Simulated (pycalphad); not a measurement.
CALPHAD calculation (pycalphad, COST 507 light-alloy database (1999)), 1 atm. These are 1990s assessments: newer ones move some temperatures and phases. Amounts are mole fractions of atoms. Kinetics are ignored, which matters at the lower temperatures.

Question: Give the equilibrium state of Ta-21.6Ti (at.%) at 2477 °C.

Answer: 
```
T = 2750.00 K, P = 101325 Pa, N = 1 mol of atoms
G = -220855 J/mol, H = 81982 J/mol, S = 110.12 J/(mol K)  (SER reference)
chemical potentials (J/mol): Ta -218476, Ti -229491
phase             fraction      x(Ta)      x(Ti)
BCC_A2              0.8728     0.8023     0.1977
LIQUID              0.1272     0.6584     0.3416
```

Question: Give the equilibrium state of Ta-21.6Ti (at.%) at 427 °C.

Answer: 
```
T = 700.00 K, P = 101325 Pa, N = 1 mol of atoms
G = -33296 J/mol, H = 13310 J/mol, S = 66.58 J/(mol K)  (SER reference)
chemical potentials (J/mol): Ta -35066, Ti -26870
phase             fraction      x(Ta)      x(Ti)
BCC_A2              0.9663     0.8107     0.1893
HCP_A3              0.0337     0.0198     0.9802
```

BCC_A2 is bcc; HCP_A3 is hcp.
